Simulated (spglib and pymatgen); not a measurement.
```
CELL_PARAMETERS angstrom
      0.00000     5.43548     7.50678
      2.30300     0.00000     7.50678
      2.30300     5.43548     0.00000
ATOMIC_POSITIONS crystal
  Cu 0.44829 0.44829 0.05171
  Cu 0.05171 0.05171 0.44829
  Cu 0.80171 0.80171 0.19829
  Cu 0.19829 0.19829 0.80171
  S  0.75000 0.75000 0.75000
  S  0.50000 0.50000 0.50000
  O  0.70258 0.91562 0.95398
  O  0.91562 0.70258 0.42782
  O  0.42782 0.95398 0.91562
  O  0.95398 0.42782 0.70258
  O  0.54742 0.33438 0.29602
  O  0.33438 0.54742 0.82218
  O  0.82218 0.29602 0.33438
  O  0.29602 0.82218 0.54742
```

Give it as an XYZ file.


```xyz
14
Lattice="0.0000 5.4355 7.5068 2.3030 0.0000 7.5068 2.3030 5.4355 0.0000" Properties=species:S:1:pos:R:3 pbc="T T T"
Cu     1.1515     2.7177     6.7304
Cu     1.1515     2.7177     0.7764
Cu     2.3030     5.4355    12.0365
Cu     2.3030     5.4355     2.9770
S      3.4545     8.1532    11.2602
S      2.3030     5.4355     7.5068
O      4.3057     9.0042    12.1475
O      2.6033     7.3022    12.1475
O      4.3057     7.3022    10.3729
O      2.6033     9.0042    10.3729
O      1.4518     4.5845     6.6195
O      3.1542     6.2865     6.6195
O      1.4518     6.2865     8.3941
O      3.1542     4.5845     8.3941
```

Coordinates from mp-28491 of the Materials Project (computed, not measured). By spglib and pymatgen, symprec 0.01 Å.
